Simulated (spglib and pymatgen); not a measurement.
## Ho6InCo2 structure problem

```
CELL_PARAMETERS angstrom
     -4.69897     4.78608     4.94390
      4.69897    -4.78608     4.94390
      4.69897     4.78608    -4.94390
ATOMIC_POSITIONS crystal
  Ho 0.31573 0.11598 0.80025
  Ho 0.68427 0.88402 0.19975
  Ho 0.31573 0.51548 0.19975
  Ho 0.68427 0.48452 0.80025
  Ho 0.18648 0.78979 0.97627
  Ho 0.81352 0.21021 0.02373
  Ho 0.81352 0.78979 0.60331
  Ho 0.18648 0.21021 0.39669
  Ho 0.44199 0.72868 0.71331
  Ho 0.55801 0.27132 0.28669
  Ho 0.01537 0.72868 0.28669
  Ho 0.98463 0.27132 0.71331
  In 0.50000 0.00000 0.50000
  In 0.00000 0.50000 0.50000
  Co 0.11004 0.11004 0.00000
  Co 0.88996 0.88996 0.00000
  Co 0.38276 0.50000 0.88276
  Co 0.61724 0.50000 0.11724
```

**Question.** Write the same structure as an XYZ file.

**Answer.** 
```xyz
18
Lattice="-4.6990 4.7861 4.9439 4.6990 -4.7861 4.9439 4.6990 4.7861 -4.9439" Properties=species:S:1:pos:R:3 pbc="T T T"
Ho     2.8217     4.7861    -1.8220
Ho     1.8772     0.0000     6.7659
Ho     1.8772     0.0000     3.1219
Ho     2.8217     4.7861     1.8220
Ho     7.4224     1.7850     0.0000
Ho    -2.7234     3.0011     4.9439
Ho     2.7234     3.0011     4.9439
Ho     1.9755     1.7850     0.0000
Ho     4.6990     2.0418     2.2611
Ho     0.0000     2.7442     2.6828
Ho     4.6990    -2.0418     2.2611
Ho     0.0000     6.8279     2.6828
In     0.0000     4.7861     0.0000
In     4.6990     0.0000     0.0000
Co     0.0000     0.0000     1.0881
Co     0.0000     0.0000     8.7997
Co     4.6990     3.6638     0.0000
Co     0.0000     1.1222     4.9439
```

Structure: Materials Project mp-1212180, relaxed with DFT. Analysis: spglib and pymatgen, 0.01 Å.
